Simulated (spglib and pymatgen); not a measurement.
Simulated powder pattern, Cu Kα1, λ = 1.54056 Å (kinematic, ideal powder, no thermal factors, no anomalous dispersion; the 14 strongest lines at most, above 1 %, up to 2θ = 90°):

```csv
2θ (°),I/Imax (%)
30.65,45
30.97,39
31.43,100
31.70,53
32.39,80
33.94,22
34.01,55
34.79,68
38.22,32
39.51,24
41.24,23
48.89,33
54.41,23
56.91,26
```

Question: Pick the candidate that matches the pattern.
A. YCo5, P6/mmm (No. 191), a = b = 4.9276 Å, c = 3.9607 Å, α = β = 90.00°, γ = 120.00°
B. Y3Ge4, Cmcm (No. 63), a = 4.0723 Å, b = 10.6667 Å, c = 14.2658 Å, α = β = γ = 90.00°
C. Y3Co, Pnma (No. 62), a = 6.9909 Å, b = 9.5466 Å, c = 6.3347 Å, α = β = γ = 90.00°
D. YCo, Cmcm (No. 63), a = 4.1350 Å, b = 10.4303 Å, c = 3.8465 Å, α = β = γ = 90.00°

Answer: C, Y3Co, Pnma (No. 62), a = 6.9909 Å, b = 9.5466 Å, c = 6.3347 Å, α = β = γ = 90.00°

Other candidates: YCo, DFT-relaxed, Materials Project mp-8053; Y3Ge4, DFT-relaxed, Materials Project mp-17381; YCo5, DFT-relaxed, Materials Project mp-2827.

Coordinates from mp-1105598 of the Materials Project (computed, not measured). (spglib and pymatgen; tolerance 0.01 Å.)
